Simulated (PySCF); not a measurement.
Gas-phase reaction: 2 IF₅ + 5 O = I₂ + 5 F₂O

Computed with PySCF (xtb for GFN2) and rigid-rotor harmonic-oscillator thermochemistry at 1 bar. † marks an energy on the PBE0/def2-TZVP geometry and frequencies; other levels use their own. Open shells (unrestricted): O (multiplicity 3); the rest are closed-shell singlets. GFN2 has no spin-polarisation term. Spin-orbit splitting is ignored; it lowers the true energy and changes the entropy of O. B3LYP is the form with VWN-RPA correlation. I: scalar-relativistic def2 core potential, no spin-orbit coupling.

B3LYP/def2-TZVP† gives ΔH°(298 K) = 526 kJ.

### Question
What do GFN2-xTB, HF/def2-TZVP†, BLYP/def2-TZVP† give?

### Answer
GFN2-xTB: -1775 kJ; HF/def2-TZVP†: 1650 kJ; BLYP/def2-TZVP†: 332 kJ. For scale, ΔH°(298 K) is 526 kJ at this level, 534 kJ at ωB97M-V/def2-TZVP†, and runs from -1775 to 1650 kJ over the 18 levels computed.
